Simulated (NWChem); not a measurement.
# C$_{2}$H$_{7}$FSi; SMILES CC[SiH2]F

```xyz
11

Si     0.5326    -0.7517     0.1643
F     -0.8994    -1.4637    -0.1606
C      0.4792     1.0184    -0.4309
C     -0.6155     1.8689     0.2101
H      0.7343    -0.8246     1.6417
H      1.5942    -1.5287    -0.5394
H      1.4781     1.4534    -0.2428
H      0.3668     0.9984    -1.5293
H     -1.6134     1.4460     0.0170
H     -0.4928     1.9310     1.3032
H     -0.6112     2.8985    -0.1799
```
Atoms are numbered in this order, from 1.

Program: NWChem. Medium grid unless said otherwise, to which SCAN and Minnesota functionals are sensitive. Geometry: optimised at PBE0/def2-SVP. Hybrids' shares of exact exchange are those that their runs print; pure functionals count as 0. The functionals differ in more than this share.

```
row                     share of exact exchange  orbital gap (eV)
----------------------  -----------------------  ----------------
PBE/def2-TZVP                              0.00              6.78
r2SCAN/def2-TZVP                           0.00              7.55
TPSSh/def2-TZVP                            0.10              8.02
B3LYP/def2-TZVP                            0.20          withheld
Hartree-Fock/def2-TZVP                     1.00             15.30
```

Task: Fit a straight line of the last column on the one before it, predict the withheld value, and compare with the run.

Result: 
1. Means of the 4 shown rows: x = 0.275, y = 9.413. Slope Σ(x − x̄)(y − ȳ)/Σ(x − x̄)² = 5.748/0.7075 = 8.125; intercept 7.178.
2. The shown rows scatter about the line by 0.273 (root mean square); the largest residual is -0.40, at PBE/def2-TZVP.
3. At x = 0.20 (B3LYP/def2-TZVP; inside the shown range) the line gives 8.80.
4. The run gives 8.58, -0.22 from the line, 0.8 times the scatter.
